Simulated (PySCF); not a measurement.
Gas-phase reaction: c-Si3H6 + 3 SiH4 ⇌ 6 SiH3

Method: PySCF energies (xtb for GFN2) plus ideal-gas RRHO corrections (1 bar). † marks an energy on the PBE0/def2-TZVP geometry and frequencies; other levels use their own. CCSD(T) freezes the core. Open shells (unrestricted): SiH3 (multiplicity 2); the rest are closed-shell singlets. GFN2 has no spin-polarisation term. B3LYP is the form with VWN-RPA correlation. c-Si3H6: computed as isolated molecules; such fragments, hydroxides, amides, oligomers or adducts are transient or little studied in the gas. CCSD(T) isn't extrapolated to the basis-set limit; its ΔH°(298 K) is 756.2 kJ in def2-SVP and 800.8 kJ in def2-TZVPP. The harmonic model lacks anharmonicity and excited electronic states, which grow with temperature; levels with a mode under 35 cm⁻¹ are left out.

ΔH° and ΔS° at 298 K: B3LYP/def2-TZVP† 762 kJ, 381 J/K; BLYP/def2-TZVP† 744 kJ, 381 J/K; CCSD(T)/def2-SVP† 756 kJ, 381 J/K; GFN2-xTB 751 kJ, 377 J/K; M06-2X/def2-TZVP† 777 kJ, 381 J/K.

**Question.** With the heat capacities included, give log10 K (1 bar) at 600, 1200, 1400, 1600, 2000 K from B3LYP/def2-TZVP†, BLYP/def2-TZVP†, CCSD(T)/def2-SVP†, GFN2-xTB, M06-2X/def2-TZVP†.

**Answer.** 
| T (K) | B3LYP/def2-TZVP† | BLYP/def2-TZVP† | CCSD(T)/def2-SVP† | GFN2-xTB | M06-2X/def2-TZVP† |
|---|---|---|---|---|---|
| 600 | -46.5 | -44.9 | -46.0 | -45.7 | -47.8 |
| 1200 | -13.7 | -12.9 | -13.4 | -13.4 | -14.3 |
| 1400 | -9.1 | -8.4 | -8.8 | -8.9 | -9.6 |
| 1600 | -5.6 | -5.0 | -5.4 | -5.5 | -6.1 |
| 2000 | -0.9 | -0.4 | -0.7 | -0.9 | -1.3 |
